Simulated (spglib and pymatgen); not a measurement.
Space group P2/m (No. 10); a = 5.8732 Å, b = 3.4831 Å, c = 7.6501 Å, α = 90.00°, β = 90.28°, γ = 90.00°

| atom | site | symmetry | x | y | z |
|---|---|---|---|---|---|
| K | 1d | 2/m | 0.5000 | 0.0000 | 0.0000 |
| Cr | 1f | 2/m | 0.0000 | 0.5000 | 0.5000 |
| Cr | 1g | 2/m | 0.5000 | 0.0000 | 0.5000 |
| S | 2m | m | 0.1622 | 0.0000 | 0.3255 |
| S | 2n | m | 0.6633 | 0.5000 | 0.3252 |

Which lines does a powder of this crystal give with Cu Kα1 radiation (λ = 1.54056 Å)?

Simulated powder pattern, Cu Kα1, λ = 1.54056 Å (kinematic, ideal powder, no thermal factors, no anomalous dispersion; the 30 strongest lines at most, above 1 %, up to 2θ = 90°):

```json
[
 {"2θ (°)": "11.56", "d (Å)": "7.650", "I/Imax (%)": "100", "hkl": "(001)"},
 {"2θ (°)": "15.07", "d (Å)": "5.873", "I/Imax (%)": "5.4", "hkl": "(100)"},
 {"2θ (°)": "18.99", "d (Å)": "4.670", "I/Imax (%)": "3.3", "hkl": "(-1 0 1)"},
 {"2θ (°)": "19.08", "d (Å)": "4.648", "I/Imax (%)": "3.2", "hkl": "(101)"},
 {"2θ (°)": "23.24", "d (Å)": "3.825", "I/Imax (%)": "5.4", "hkl": "(002)"},
 {"2θ (°)": "29.80", "d (Å)": "2.996", "I/Imax (%)": "7.4", "hkl": "(110)"},
 {"2θ (°)": "30.41", "d (Å)": "2.937", "I/Imax (%)": "4.3", "hkl": "(200)"},
 {"2θ (°)": "32.03", "d (Å)": "2.792", "I/Imax (%)": "18", "hkl": "(-1 1 1)"},
 {"2θ (°)": "32.09", "d (Å)": "2.787", "I/Imax (%)": "4.1", "hkl": "(111)"},
 {"2θ (°)": "32.69", "d (Å)": "2.737", "I/Imax (%)": "9.5", "hkl": "(201)"},
 {"2θ (°)": "38.08", "d (Å)": "2.361", "I/Imax (%)": "45", "hkl": "(-1 1 2)"},
 {"2θ (°)": "38.17", "d (Å)": "2.356", "I/Imax (%)": "5.5", "hkl": "(112)"},
 {"2θ (°)": "38.53", "d (Å)": "2.335", "I/Imax (%)": "2.7", "hkl": "(-2 0 2)+(103)"},
 {"2θ (°)": "38.72", "d (Å)": "2.324", "I/Imax (%)": "21", "hkl": "(202)"},
 {"2θ (°)": "46.68", "d (Å)": "1.944", "I/Imax (%)": "4.3", "hkl": "(-1 1 3)"},
 {"2θ (°)": "46.80", "d (Å)": "1.939", "I/Imax (%)": "7.5", "hkl": "(113)+(-2 1 2)"},
 {"2θ (°)": "47.04", "d (Å)": "1.930", "I/Imax (%)": "3.1", "hkl": "(-2 0 3)"},
 {"2θ (°)": "52.50", "d (Å)": "1.742", "I/Imax (%)": "8.1", "hkl": "(020)"},
 {"2θ (°)": "53.66", "d (Å)": "1.707", "I/Imax (%)": "15", "hkl": "(310)"},
 {"2θ (°)": "53.95", "d (Å)": "1.698", "I/Imax (%)": "3.1", "hkl": "(021)"},
 {"2θ (°)": "55.04", "d (Å)": "1.667", "I/Imax (%)": "3.3", "hkl": "(-3 1 1)"},
 {"2θ (°)": "55.14", "d (Å)": "1.664", "I/Imax (%)": "2.5", "hkl": "(311)"},
 {"2θ (°)": "57.16", "d (Å)": "1.610", "I/Imax (%)": "12", "hkl": "(114)"},
 {"2θ (°)": "57.32", "d (Å)": "1.606", "I/Imax (%)": "6.0", "hkl": "(-2 0 4)"},
 {"2θ (°)": "63.23", "d (Å)": "1.469", "I/Imax (%)": "2.4", "hkl": "(221)"},
 {"2θ (°)": "67.11", "d (Å)": "1.394", "I/Imax (%)": "7.1", "hkl": "(222)"},
 {"2θ (°)": "68.25", "d (Å)": "1.373", "I/Imax (%)": "3.4", "hkl": "(-4 0 2)"},
 {"2θ (°)": "74.33", "d (Å)": "1.275", "I/Imax (%)": "2.5", "hkl": "(006)"},
 {"2θ (°)": "81.44", "d (Å)": "1.181", "I/Imax (%)": "4.1", "hkl": "(-2 2 4)"},
 {"2θ (°)": "89.73", "d (Å)": "1.092", "I/Imax (%)": "3.3", "hkl": "(-1 3 2)"}
]
```

Structure: Materials Project mp-1238894, relaxed with DFT. (spglib and pymatgen; tolerance 0.01 Å.)
